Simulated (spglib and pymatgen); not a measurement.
# Na$_{3}$Rh(NO$_{2}$)$_{6}$: one structure

Na3Rh(NO2)6: trigonal, a = 8.1028 Å, b = 8.1028 Å, c = 15.0836 Å, α = 90.00°, β = 90.00°, γ = 120.00°.

Q: Compute d for (1 3 -1) and (121) and their interplanar angle.

A: d(1 3 -1) = 1.930 Å, d(121) = 2.612 Å, angle between normals 18.1°; both lie in the zone [5 -2 -1].

Q: Give the spacings of the planes (1 2 -1) and (-1 3 3) and the angle between them.

A: d(1 2 -1) = 2.612 Å, d(-1 3 3) = 2.346 Å, angle between normals 52.9°; both lie in the zone [9 -2 5].

Q: Give the spacings of the planes (1 -2 2) and (-1 2 -1) and the angle between them.

A: d(1 -2 2) = 3.569 Å, d(-1 2 -1) = 3.913 Å, angle between normals 166.8°; both lie in the zone [-2 -1 0].

Coordinates from mp-14374 of the Materials Project (computed, not measured). Worked out with spglib and pymatgen to 0.01 Å.
